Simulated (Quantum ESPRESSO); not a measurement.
Troubleshooting Quantum ESPRESSO: a failed run on SrSe (Fm-3m, 2 atoms in the cell). The aim is a self-consistent single point with DFT, LDA (PZ), plane waves, GBRV 1.5 ultrasoft (LDA) pseudopotentials.

Cell that was meant: a = 4.3332 Å, b = 4.3332 Å, c = 4.3332 Å, α = 60.00°, β = 60.00°, γ = 60.00°.

Part of the input:

```fortran
Se    78.9710  se_lda_v1.uspp.F.UPF
ATOMIC_POSITIONS {angstrom}
Sr    0.0000000000    0.0000000000    0.0000000000
Se1   -3.0640430000    3.0640430000    3.0640430000
K_POINTS {automatic}
5 5 5  1 1 1
```

Output, abridged:

```
     This program is part of the open-source Quantum ESPRESSO suite
     for quantum simulation of materials; please cite

 %%%%%%%%%%%%%%%%%%%%%%%%%%%%%%%%%%%%%%%%%%%%%%%%%%%%%%%%%%%%%%%%%%%%%%%%%%%%%%
     Error in routine read_cards (2):
     species Se1 in ATOMIC_POSITIONS is nonexistent
 %%%%%%%%%%%%%%%%%%%%%%%%%%%%%%%%%%%%%%%%%%%%%%%%%%%%%%%%%%%%%%%%%%%%%%%%%%%%%%

     stopping ...
```

Read the log: what does the program object to, and what is the fix?

The fault is an atom label that is not in the list of species. Labels in the positions must match the species card. To fix it, correct the label. The program stopped before any SCF iteration.

An input that runs soundly differs in these lines (not the only fix; some lines may just follow from the change or write a value another way):
```diff
-Se1   -3.0640430000    3.0640430000    3.0640430000
+Se   -3.0640430000    3.0640430000    3.0640430000
```

With that input, the run converged in 8 iterations: free energy E − TS -1547.0947 eV; top of the valence band (on the code's own zero) 5.90 eV; gap on the k-point mesh 2.38 eV; pressure -0.16 GPa (DFT, LDA (PZ), plane waves, GBRV 1.5 ultrasoft (LDA) pseudopotentials).

On the sound input: the starting cell comes from a database of computed structures (which also holds hypothetical and non-ambient phases and stackings), without a prior relaxation at this level. Its lattice was rescaled by a random factor within 2.5 % of one. The shifted mesh does not hold Γ, so a gap read on it misses any band edge there.
